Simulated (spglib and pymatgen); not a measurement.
Given:

```
CELL_PARAMETERS angstrom
      5.35750     0.00000     0.00000
      0.00000     6.74196     0.00000
     -0.35497     0.00000     9.12020
ATOMIC_POSITIONS crystal
  Na 0.23550 0.00220 0.77760
  Na 0.76450 0.99780 0.22240
  Na 0.76450 0.50220 0.22240
  Na 0.23550 0.49780 0.77760
  Cr 0.78890 0.75000 0.65540
  Cr 0.21110 0.25000 0.34460
  As 0.71470 0.25000 0.57530
  As 0.28530 0.75000 0.42470
  C  0.72220 0.75000 0.92120
  C  0.27780 0.25000 0.07880
  O  0.31120 0.25000 0.94350
  O  0.68880 0.75000 0.05650
  O  0.94380 0.75000 0.86300
  O  0.05620 0.25000 0.13700
  O  0.53740 0.75000 0.82000
  O  0.46260 0.25000 0.18000
  O  0.80360 0.04840 0.67880
  O  0.19640 0.95160 0.32120
  O  0.19640 0.54840 0.32120
  O  0.80360 0.45160 0.67880
  O  0.14610 0.75000 0.59140
  O  0.85390 0.25000 0.40860
  O  0.39230 0.25000 0.54480
  O  0.60770 0.75000 0.45520
```

### Question
Find the space group, the conventional cell and the occupied Wyckoff positions.

### Answer
Monoclinic, point group 2/m, Pearson symbol mP24; the primitive cell holds 24 atoms. Sites, in one of the equivalent choices of origin:

Space group P2₁/m (No. 11); a = 5.3575 Å, b = 6.7420 Å, c = 9.1271 Å, α = 90.00°, β = 92.23°, γ = 90.00°

```json
[
 {"atom": "Na", "site": "4f", "symmetry": "1", "x": "0.2355", "y": "0.0022", "z": "0.7776"},
 {"atom": "Cr", "site": "2e", "symmetry": "m", "x": "0.2111", "y": "0.2500", "z": "0.3446"},
 {"atom": "As", "site": "2e", "symmetry": "m", "x": "0.2853", "y": "0.7500", "z": "0.4247"},
 {"atom": "C", "site": "2e", "symmetry": "m", "x": "0.2778", "y": "0.2500", "z": "0.0788"},
 {"atom": "O", "site": "2e", "symmetry": "m", "x": "0.6888", "y": "0.7500", "z": "0.0565"},
 {"atom": "O", "site": "2e", "symmetry": "m", "x": "0.0562", "y": "0.2500", "z": "0.1370"},
 {"atom": "O", "site": "2e", "symmetry": "m", "x": "0.4626", "y": "0.2500", "z": "0.1800"},
 {"atom": "O", "site": "4f", "symmetry": "1", "x": "0.1964", "y": "0.5484", "z": "0.3212"},
 {"atom": "O", "site": "2e", "symmetry": "m", "x": "0.1461", "y": "0.7500", "z": "0.5914"},
 {"atom": "O", "site": "2e", "symmetry": "m", "x": "0.3923", "y": "0.2500", "z": "0.5448"}
]
```

Coordinates from mp-771169 of the Materials Project (computed, not measured). By spglib and pymatgen, symprec 0.01 Å.
